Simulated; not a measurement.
composition Na14Mg11Cl36, cell Na14Mg11Cl36, first heated far above this temperature, then brought to it, held near 2 GPa [in the run: some atoms moved, others hardly; mean temperature 923 K (target 900 K); density 2.03 g/cm³, volume -14 % from the start cell's; Γ point only, which a denser mesh shifts by 0.0 GPa in pressure and 0.00 eV/Å in forces]. The atoms began on random sites, so units and networks may differ from a laboratory melt's.

Task: Sketch as numbers the mass-weighted velocity spectrum (vibrational or phonon density of states, unit area over THz) that PBE gives.

Result: 
```csv
f (THz),total,Cl,Mg,Na
0.3,0.044,0.029,0.004,0.011
1.0,0.083,0.051,0.007,0.025
1.7,0.12,0.075,0.011,0.036
2.4,0.14,0.087,0.014,0.042
3.1,0.15,0.088,0.017,0.040
3.7,0.14,0.090,0.017,0.036
4.4,0.14,0.092,0.016,0.030
5.1,0.12,0.078,0.014,0.030
5.8,0.093,0.057,0.013,0.023
6.5,0.079,0.047,0.013,0.019
7.2,0.068,0.040,0.014,0.014
7.9,0.059,0.034,0.016,0.010
8.6,0.051,0.023,0.021,0.007
9.3,0.044,0.016,0.023,0.005
10.0,0.032,0.012,0.017,0.003
10.7,0.023,0.008,0.013,0.002
11.4,0.015,0.005,0.008,0.001
12.1,0.012,0.004,0.007,0.001
12.8,0.007,0.002,0.004,0.001
13.5,0.004,0.002,0.002,0.001
14.2,0.003,0.001,0.002,0.000
14.9,0.002,0.001,0.001,0.000
15.6,0.002,0.001,0.001,0.000
16.3,0.001,0.001,0.001,0.000
17.0,0.001,0.000,0.001,0.000
```
Each row is the mean over a bin 0.7 THz wide; the run resolves 0.5 THz.
